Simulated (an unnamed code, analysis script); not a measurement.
# Easy axis and orbital moments of CsEuCl3, part 2 of 3

Wanted: the easy axis, the anisotropy energy and the orbital moments of CsEuCl3, with the cost of each level.

unnamed code; PBE with U = 4.2 eV on Eu f (ortho-atomic projectors), PAW set soft_1.

So far. Step 2 (Starting state): The run ends ferromagnetic, with a net moment of 7 μB a cell. With one Eu atom carrying the moment, parallel order of its images is forced by the cell, not found.

### 3. Moments along [001], mesh 3×3×3

Level of this step: unnamed-code DFT on spinors with self-consistent spin-orbit coupling, moments typed along an axis; PBE+U, PAW set soft_1; PAW set soft_1 (unnamed code).

Spin–orbit coupling ties the moments to the lattice. One self-consistent run is made for each direction, alike in all else, and the energies are subtracted.

The input, input.yaml:

```yaml
crystal:
  lattice:
    - [5.588, 0.0, 0.0]
    - [0.0, 5.588, 0.0]
    - [0.0, 0.0, 5.619]
  atoms:
    - { symbol: Cs, position: [0.0, 0.0, 0.0] }
    - { symbol: Eu, position: [0.5, 0.5, 0.512], spin: 6.77, spin_axis: [0.0, 0.0, 1.0] }
    - { symbol: Cl, position: [0.5, 0.5, 0.974] }
    - { symbol: Cl, position: [0.0, 0.5, 0.5] }
    - { symbol: Cl, position: [0.5, 0.0, 0.5] }
kpoints:
  mp_grid: { grid: [3, 3, 3] }
hamiltonian:
  xc: pbe
  hubbard:
    projectors: ortho-atomic
    sites: [{ species: Eu, l: f, u_eff: 4.2 }]
  pseudopotentials: { kind: paw_fr, paw: { folder: soft_1 } }
scf:
  occupations: { method: fermi_dirac, width: 0.05 }
  max_iter: 120
  convergence: { dr2_threshold: 1.0e-08 }
basis:
  ecutwfc: 420.0
magnetization:
  noncollinear: true
  spin_orbit: true
output:
  hubbard: { sites: [{ species: Eu, l: f }] }
  write_density: true
  write_potential: true
  elf: true
  volumetric_format: npy
```

The run is started by

```console
$ dft run input.yaml --threads 1 --pin off --max-ram 2048MiB --backend cpu --events-out ev --progress --plain --runs-dir out
```

Numbers of over 12 decimals in the logs are rounded to 6 here.

Log:

```text
band count auto-derived: 62, from the close of a first SCF at 58 (N_el = 47.0; filled up to band 47; 58 by the electrons, moments and atoms)
[...]
Crystal: 5 atoms, lattice volume = 175.457 Å³
Basis set: ecut = 420 eV, 3407 PW (Γ)
Bands: 58, of which v1, the nominal top of the filled ones, is band 47 counted from 1 (46 counted from 0)
Symmetry: 4 space group operations + 4 with time reversal
[...]
k-points: 6 of 27 (time reversal used)
Projection manifold: j_resolved (fully-relativistic pseudo-atomic orbitals)
[...]
Starting moments: Σ|m| = 6.77 μB on 1 of 5 sites
[...]
SCF iter   1: F=—  HF=-17699.815300 eV  |F-HF|=—  |Δ(HF+E_count)|=         —  Δρ=2.48e-1  dr2=4.90e0  dr2_m=2.48e1  ethr=3.10e-3  |M|=6.98e0 ∫|m|=7.27e0 μB  |m|>n=0.0e0 m-floor=0.0e0 τ_xc=0.0e0 mc-row=0.0e0  β_m=1.00  ⟨swp⟩=14.5  Hψ=2356  notcnv=0
[...]
spin=Noncollinear: Resta preconditioning applied to the charge; magnetization (m_x, m_y, m_z) channels mix plain (no charge-response kernel on spin).
SCF iter   2: F=—  HF=-17693.397525 eV  |F-HF|=—  |Δ(HF+E_count)|=    6.42e0  Δρ=3.24e-2  dr2=1.47e0  dr2_m=4.23e-1  ethr=3.10e-3  |M|=6.97e0 ∫|m|=7.13e0 μB  |m|>n=9.4e-4 m-floor=1.0e-3 τ_xc=3.4e-4 mc-row=1.0e-3  β_m=1.00  ⟨swp⟩=5.2  Hψ=1089  notcnv=0  defer=27
[...]
SCF iter   9: F=—  HF=-17700.704704 eV  |F-HF|=—  |Δ(HF+E_count)|=   8.19e-2  Δρ=3.29e-3  dr2=1.15e-4  dr2_m=4.35e-3  ethr=2.85e-7  |M|=6.96e0 ∫|m|=7.05e0 μB  |m|>n=0.0e0 m-floor=0.0e0 τ_xc=6.2e-4 mc-row=0.0e0  β_m=0.30  ⟨swp⟩=3.0  Hψ=867  notcnv=0  defer=22
[...]
spin-set hold released at iteration 9 (site moments contracting): the magnetisation degrees of freedom join the quasi-Newton model from the next iteration; the mixer history was flushed
SCF iter  10: F=—  HF=-17700.744994 eV  |F-HF|=—  |Δ(HF+E_count)|=   4.03e-2  Δρ=2.45e-3  dr2=6.34e-6  dr2_m=2.42e-3  ethr=2.45e-7  |M|=6.96e0 ∫|m|=7.05e0 μB  |m|>n=0.0e0 m-floor=0.0e0 τ_xc=5.9e-4 mc-row=0.0e0  β_m=0.65  ⟨swp⟩=3.0  Hψ=843  notcnv=0  defer=22
[...]
SCF iter  16: F=-17700.786583 eV  HF=-17700.786583 eV  |F-HF|=3.04e-9  |Δ(HF+E_count)|=   1.01e-7  Δρ=1.30e-6  dr2=1.57e-9  dr2_m=1.54e-9  ethr=2.46e-12  |M|=6.96e0 ∫|m|=7.04e0 μB  |m|>n=0.0e0 m-floor=0.0e0 τ_xc=5.8e-4 mc-row=0.0e0  ⟨swp⟩=6.5  Hψ=1268  notcnv=0
SCF 1, on 58 bands, converged in 16 iterations: F = -17700.786583 eV; the run's SCF on all bands comes behind
[...]
The result of the SCF on 58 bands, without forces or a stress, told ahead of the SCF on all bands, whose result is the run's:
SCF converged after 16 iterations
Magnetization: |M| = 6.9588 μB,  M = (+0.0000, -0.0000, +6.9588) μB
Absolute magnetization: 7.0418 μB (∫|m|, with the PAW one-centre terms)
  site 0: m = (+0.0000, -0.0000, +0.0014) μB, |m| = 0.0014 μB  (R = 1.63 Å)
  site 1: m = (+0.0000, +0.0000, +6.7300) μB, |m| = 6.7300 μB  (R = 1.07 Å)
  site 2: m = (+0.0000, +0.0000, -0.0124) μB, |m| = 0.0124 μB  (R = 1.07 Å)
  site 3: m = (-0.0000, +0.0000, -0.0110) μB, |m| = 0.0110 μB  (R = 1.15 Å)
  site 4: m = (-0.0000, +0.0000, -0.0110) μB, |m| = 0.0110 μB  (R = 1.15 Å)
Free energy (F): -17700.786583 eV
[...]
Internal energy: -17700.786583 eV  (E = F + TS)
E sigma→0 (E₀):  -17700.786583 eV
Fermi energy:    6.351475 eV
[...]
--- Hubbard shell moments (per corrected site; Tr N, ν in electrons; μ in μ_B) ---
  shell 0: Tr N=6.9883  μ_S=(-0.0000, +0.0000, +6.9055)  μ_L=(+0.0000, -0.0000, +0.0129)  μ=(+0.0000, -0.0000, +6.9183)  ν=0.1907 along (-0.000, -0.000, +1.000)
--- Band table (eV; the first three rows and the last of 6) ---
  k-point 0: bands = [... 43 lower, 5.0893, 5.1225, 5.1253, 5.3482, 7.2884, 7.3517, 7.6342, 7.6432, ... 7 higher]
  k-point 1: bands = [... 43 lower, 4.9627, 5.0315, 5.0864, 5.3403, 7.8084, 8.2776, 8.3461, 8.3615, ... 7 higher]
  k-point 2: bands = [... 43 lower, 5.0271, 5.0698, 5.1053, 5.2573, 7.8428, 8.2678, 8.3453, 8.3830, ... 7 higher]
  k-point 5: bands = [... 43 lower, 4.8931, 4.9617, 5.0336, 5.1597, 8.8192, 8.9484, 9.0578, 9.0837, ... 7 higher]
Bands: 62, of which v1, the nominal top of the filled ones, is band 47 counted from 1 (46 counted from 0)
Projection manifold: j_resolved (fully-relativistic pseudo-atomic orbitals)
[...]
Starting moments: Σ|m| = 6.77 μB on 1 of 5 sites; this step starts from the density that it was given
[...]
SCF iter   1: F=—  HF=-17700.786659 eV  |F-HF|=—  |Δ(HF+E_count)|=         —  Δρ=1.74e-6  dr2=5.06e-9  dr2_m=3.19e-9  ethr=2.29e-6  |M|=6.96e0 ∫|m|=7.04e0 μB  |m|>n=0.0e0 m-floor=0.0e0 τ_xc=5.8e-4 mc-row=0.0e0  β_m=0.30  ⟨swp⟩=4.8  Hψ=4424  notcnv=0
eigensolver tolerance schedule: the retry pair's looser diagonalisation over-reported the residual by 212934.36 of it (diagonalisation noise at an unbounded share of the residual, at the tolerance the schedule requests for it); recorded, not acted on — ethr = c·dr2/N_el stays at c = 1.0e-1
[...]
SCF iter   2: F=—  HF=-17700.786583 eV  |F-HF|=—  |Δ(HF+E_count)|=   7.67e-5  Δρ=1.27e-6  dr2=3.15e-9  dr2_m=1.06e-9  ethr=1.08e-11  |M|=6.96e0 ∫|m|=7.04e0 μB  |m|>n=0.0e0 m-floor=0.0e0 τ_xc=5.8e-4 mc-row=0.0e0  β_m=0.29  ⟨swp⟩=9.7  Hψ=2877  notcnv=0
SCF iter   3: F=-17700.786583 eV  HF=-17700.786583 eV  |F-HF|=1.48e-9  |Δ(HF+E_count)|=  8.37e-11  Δρ=1.02e-6  dr2=1.23e-9  dr2_m=9.27e-10  ethr=6.70e-12  |M|=6.96e0 ∫|m|=7.04e0 μB  |m|>n=0.0e0 m-floor=0.0e0 τ_xc=5.8e-4 mc-row=0.0e0  ⟨swp⟩=4.0  Hψ=856  notcnv=0
SCF 2 converged in 3 iterations: F = -17700.786583 eV  dr2 = 1.23e-9
SCF converged after 19 iterations (16 of them on 58 bands)
Magnetization: |M| = 6.9588 μB,  M = (+0.0000, -0.0000, +6.9588) μB
Absolute magnetization: 7.0418 μB (∫|m|, with the PAW one-centre terms)
  site 0: m = (+0.0000, -0.0000, +0.0014) μB, |m| = 0.0014 μB  (R = 1.63 Å)
  site 1: m = (-0.0000, -0.0000, +6.7300) μB, |m| = 6.7300 μB  (R = 1.07 Å)
  site 2: m = (+0.0000, +0.0000, -0.0124) μB, |m| = 0.0124 μB  (R = 1.07 Å)
  site 3: m = (+0.0000, -0.0000, -0.0110) μB, |m| = 0.0110 μB  (R = 1.15 Å)
  site 4: m = (+0.0000, -0.0000, -0.0110) μB, |m| = 0.0110 μB  (R = 1.15 Å)
Free energy (F): -17700.786583 eV
[...]
Internal energy: -17700.786583 eV  (E = F + TS)
E sigma→0 (E₀):  -17700.786583 eV
Fermi energy:    6.351470 eV
[...]
--- Hubbard shell moments (per corrected site; Tr N, ν in electrons; μ in μ_B) ---
  shell 0: Tr N=6.9883  μ_S=(-0.0000, -0.0000, +6.9055)  μ_L=(+0.0000, +0.0000, +0.0129)  μ=(+0.0000, +0.0000, +6.9183)  ν=0.1907 along (-0.000, -0.000, +1.000)
--- Band table (eV; the first three rows and the last of 6) ---
  k-point 0: bands = [... 43 lower, 5.0892, 5.1225, 5.1253, 5.3482, 7.2884, 7.3517, 7.6342, 7.6432, ... 11 higher]
  k-point 1: bands = [... 43 lower, 4.9627, 5.0314, 5.0864, 5.3403, 7.8084, 8.2776, 8.3461, 8.3615, ... 11 higher]
  k-point 2: bands = [... 43 lower, 5.0271, 5.0698, 5.1053, 5.2573, 7.8428, 8.2678, 8.3453, 8.3830, ... 11 higher]
  k-point 5: bands = [... 43 lower, 4.8931, 4.9617, 5.0336, 5.1597, 8.8192, 8.9484, 9.0578, 9.0837, ... 11 higher]
Occupation matrices written to <dir>
--- Occupation matrices: 1 shell (run DFT+U table (ortho-atomic); ε = 4.32e-3) ---
  Eu1 f_4F: site group C4v (4mm)
  Eu1 f_4F spinor Tr n = 6.9883  λ = 0.000 0.002 0.002 0.002 0.006 0.006 0.006 0.993 0.993 0.994 0.996 0.996 0.996 0.997  [7× z3 0.14 (T1u 0.43) E3/2(0.57) | 7× x(x2-3y2) 0.14 (T2u 0.43) E3/2(0.57)]
  Tr n, λ and their labels are of the run-group-symmetrised matrices; stabiliser: 8 of 16 elements of G0×{1,Θ} (closed), max defect 3.6e-15 at τ = 9.2e-4
```

The job ended after 69 s (1 thread of Arm Neoverse V2, shared host; peak memory 0.82 GiB).

It ends ferromagnetic, with 6.73 μB on the largest site. The orbital moment of Eu no. 2 has a size of 0.013 μB.

Orbital moment of the d or f shell by atom:

```
atom  x (μB)  y (μB)  z (μB)    size
 Eu2  0.0000  0.0000  0.0129  0.0129
```

### 4. Moments along [100], mesh 3×3×3

input.yaml, the sections that differ from step 3:

```yaml
crystal:
  lattice:
    - [5.588, 0.0, 0.0]
    - [0.0, 5.588, 0.0]
    - [0.0, 0.0, 5.619]
  atoms:
    - { symbol: Cs, position: [0.0, 0.0, 0.0] }
    - { symbol: Eu, position: [0.5, 0.5, 0.512], spin: 6.77, spin_axis: [1.0, 0.0, 0.0] }
    - { symbol: Cl, position: [0.5, 0.5, 0.974] }
    - { symbol: Cl, position: [0.0, 0.5, 0.5] }
    - { symbol: Cl, position: [0.5, 0.0, 0.5] }
output:
  hubbard: { sites: [{ species: Eu, l: f }] }
# kpoints, hamiltonian, scf, basis, magnetization: as in step 3
```

Log:

```text
[...]
Crystal: 5 atoms, lattice volume = 175.457 Å³
Basis set: ecut = 420 eV, 3407 PW (Γ)
Bands: 58, of which v1, the nominal top of the filled ones, is band 47 counted from 1 (46 counted from 0)
Symmetry: 2 space group operations + 2 with time reversal
[...]
k-points: 12 of 27 (time reversal used)
Projection manifold: j_resolved (fully-relativistic pseudo-atomic orbitals)
[...]
k-point 11: bands = [... 43 lower, 4.8928, 4.9622, 5.0356, 5.1698, 8.8216, 8.9490, 9.0624, 9.0851, ... 11 higher]
Occupation matrices written to <dir>
--- Occupation matrices: 1 shell (run DFT+U table (ortho-atomic); ε = 4.18e-3) ---
  Eu1 f_4F: site group C4v (4mm)
  Eu1 f_4F spinor Tr n = 6.9883  λ = 0.000 0.002 0.002 0.002 0.006 0.006 0.006 0.993 0.994 0.994 0.996 0.996 0.996 0.997  [7× x(x2-3y2) 0.14 (T1u 0.43) E3/2(0.56) | 7× yz2 0.14 (T2u 0.43) E3/2(0.58)]
[...]
[key lines of the parts left out:]
SCF converged after 19 iterations (16 of them on 58 bands)
Magnetization: |M| = 6.9588 μB,  M = (+6.9588, -0.0000, -0.0000) μB
Free energy (F): -17700.786633 eV
Fermi energy:    6.350215 eV
```

Wall time 2.1 min (1 thread); peak memory 0.92 GiB.

It ends ferromagnetic, with 6.73 μB on the largest site. The orbital moment of Eu no. 2 has a size of 0.013 μB.

### 5. Moments along [110], mesh 3×3×3

input.yaml, as its differences from that of step 4:

```diff
@@ -7,3 +7,3 @@
     - { symbol: Cs, position: [0.0, 0.0, 0.0] }
-    - { symbol: Eu, position: [0.5, 0.5, 0.512], spin: 6.77, spin_axis: [1.0, 0.0, 0.0] }
+    - { symbol: Eu, position: [0.5, 0.5, 0.512], spin: 6.77, spin_axis: [0.707107, 0.707107, 0.0] }
     - { symbol: Cl, position: [0.5, 0.5, 0.974] }
```

Log:

```text
[...]
Crystal: 5 atoms, lattice volume = 175.457 Å³
Basis set: ecut = 420 eV, 3407 PW (Γ)
Bands: 58, of which v1, the nominal top of the filled ones, is band 47 counted from 1 (46 counted from 0)
Symmetry: 2 space group operations + 2 with time reversal
[...]
k-points: 12 of 27 (time reversal used)
Projection manifold: j_resolved (fully-relativistic pseudo-atomic orbitals)
[...]
k-point 2: bands = [... 43 lower, 4.9212, 5.0251, 5.1386, 5.2917, 7.8399, 8.2705, 8.3447, 8.3846, ... 11 higher]
  k-point 11: bands = [... 43 lower, 4.8629, 4.9576, 5.0453, 5.1418, 8.8143, 8.9497, 9.0542, 9.0784, ... 11 higher]
Occupation matrices written to <dir>
--- Occupation matrices: 1 shell (run DFT+U table (ortho-atomic); ε = 4.39e-3) ---
  Eu1 f_4F: site group C4v (4mm)
[...]
[key lines of the parts left out:]
SCF converged after 19 iterations (16 of them on 58 bands)
Magnetization: |M| = 6.9588 μB,  M = (+4.9206, +4.9206, +0.0000) μB
Free energy (F): -17700.786631 eV
Fermi energy:    6.342322 eV
```

Run time: 2.1 min. Hardware: 1 thread; peak memory 0.92 GiB.

It ends ferromagnetic, with 6.73 μB on the largest site. The orbital moment of Eu no. 2 has a size of 0.013 μB.

### 6. Moments along [001], mesh 4×4×4

The anisotropy is a small difference of large sums over k, so the mesh is changed to 4×4×4.

input.yaml, as its differences from that of step 5:

```diff
@@ -7,3 +7,3 @@
     - { symbol: Cs, position: [0.0, 0.0, 0.0] }
-    - { symbol: Eu, position: [0.5, 0.5, 0.512], spin: 6.77, spin_axis: [0.707107, 0.707107, 0.0] }
+    - { symbol: Eu, position: [0.5, 0.5, 0.512], spin: 6.77, spin_axis: [0.0, 0.0, 1.0] }
     - { symbol: Cl, position: [0.5, 0.5, 0.974] }
@@ -12,3 +12,3 @@
 kpoints:
-  mp_grid: { grid: [3, 3, 3] }
+  mp_grid: { grid: [4, 4, 4] }
 hamiltonian:
```

Log:

```text
[...]
Crystal: 5 atoms, lattice volume = 175.457 Å³
Basis set: ecut = 420 eV, 3407 PW (Γ)
Bands: 58, of which v1, the nominal top of the filled ones, is band 47 counted from 1 (46 counted from 0)
Symmetry: 4 space group operations + 4 with time reversal
[...]
k-points: 18 of 64 (time reversal used)
Projection manifold: j_resolved (fully-relativistic pseudo-atomic orbitals)
[...]
k-point 2: bands = [... 43 lower, 4.9308, 5.0076, 5.0853, 5.3389, 7.8786, 8.4776, 8.8610, 8.8623, ... 11 higher]
  k-point 17: bands = [... 43 lower, 4.8424, 4.9255, 5.0219, 5.1158, 8.9862, 8.9866, 9.0381, 9.0383, ... 11 higher]
Occupation matrices written to <dir>
--- Occupation matrices: 1 shell (run DFT+U table (ortho-atomic); ε = 4.72e-3) ---
  Eu1 f_4F: site group C4v (4mm)
[...]
[key lines of the parts left out:]
SCF converged after 19 iterations (16 of them on 58 bands)
Magnetization: |M| = 6.9588 μB,  M = (-0.0000, -0.0000, +6.9588) μB
Free energy (F): -17700.796275 eV
Fermi energy:    6.368733 eV
```

The job ended after 3.2 min (1 thread; peak memory 1 GiB).

It ends ferromagnetic, with 6.73 μB on the largest site. The orbital moment of Eu no. 2 has a size of 0.013 μB.

(Continued in part 3 of 3.)

[Logs and program files are shortened in this print: banners, set-up blocks, solver, clock and traceback lines can be left out without a mark of their own.]

[Logs are printed without paths, hosts, clocks, repeated set-up lines and the standing remarks that a program may print on its own settings, such as how far it seeks lower states.]

[Hosts, paths, dates, database ids (printed as entryN), source tags and the programs' standing remarks are cut or masked in the printed files.]
